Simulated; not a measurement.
# Habitual settings against a tight run: SrGaSnH (P3m1, 4 atoms in the cell)

Self-consistent single point.

```
CELL_PARAMETERS angstrom
      4.46094     0.00000     0.00000
     -2.23047     3.86329     0.00000
      0.00000     0.00000     5.13504
ATOMIC_POSITIONS crystal
  Sr 0.00000 0.00000 0.99846
  Ga 0.66667 0.33333 0.60088
  Sn 0.33333 0.66667 0.45056
  H  0.66667 0.33333 0.93940
```

Computed with LDA (PW92), harder PAW files (source: dft) made with PBE (plane waves).

Base settings: basis.ecutwfc = 1020 eV; kpoints.mp_grid.grid = 6 6 5; hamiltonian.xc = lda; hamiltonian.pseudopotentials = {kind: paw, source: dft}; scf.occupations.method = gaussian; scf.occupations.width = 0.01 eV.

Tight run (finer mesh or higher cutoff; not a proven limit): basis.ecutwfc: 1020 eV → 1430 eV; kpoints.mp_grid.grid: 6 6 5 → 9 9 7; scf.convergence.dr2_threshold: default (1e-07 eV) → 1e-09 eV. It gave top of the valence band (on the code's own zero) 9.33 eV; gap on the k-point mesh 0.44 eV; pressure -3.29 GPa; largest force (vector length) 0.094 eV/Å.

Quick runs, as changes from the base:
- A: the base itself
- B: basis.ecutwfc: 1020 eV → 815 eV; kpoints.mp_grid.grid: 6 6 5 → 2 2 2; hamiltonian.xc: lda → pbesol; scf.convergence.dr2_threshold: default (1e-07 eV) → 0.0001 eV [PBEsol]
- C: basis.ecutwfc: 1020 eV → 510 eV; kpoints.mp_grid.grid: 6 6 5 → 8 8 8; scf.occupations.width: 0.01 eV → 0.5 eV
- D: kpoints.mp_grid.grid: 6 6 5 → 2 2 2; hamiltonian.xc: lda → hse06 [HSE06]

Energies are extrapolated to zero smearing width, which holds to low order in the width alone.

Dashes: energy of B, D, another energy zero; time of B, under 30 s; gap of C, left out as unsure on this mesh or at this smearing; count of D, another kind of functional, whose work the count does not hold.

Gaps are read on each run's own mesh, which may miss the band edges.

† marks runs with another functional, U, potentials or spin treatment: their distance from the tight run is not a convergence error alone.

The count of work is k-points × plane waves × bands × iterations; it is no time. Core times come from one kind of shared machine and are given to one figure; runs under 30 s give none.

Pressures in the table are the program's without its Pulay estimate, at a fixed set of plane waves; the tight run's value above holds the estimate.

The starting cell comes from a database of computed structures (which also holds hypothetical and non-ambient phases and stackings), without a prior relaxation at this level. Its lattice was rescaled by a random factor within 2.5 % of one. In the base run, with a pressure of about -3 GPa the cell is away from its equilibrium volume at this level.

```tsv
run	energy less tight (meV/atom)	pressure less tight (GPa)	largest miss in a force vector (eV/Å)	gap on the mesh less tight (eV)	count of work / tight	core time / tight (rough)
A	4.3	-0.04	0.010	0.106	0.16	0.2
B†	–	1.76	0.518	-0.033	0.014	–
C	4249.8	-192.07	0.021	–	0.17	0.2
D†	–	4.09	0.428	0.697	–	1.0
```

Among the runs at the tight run's level, the energy misses run from 4.3 to 4249.8 meV/atom.

Left out of this page: 3 runs of the series unsound by tests on forces, stress, charge or solver warnings.

Keys are those of the program.
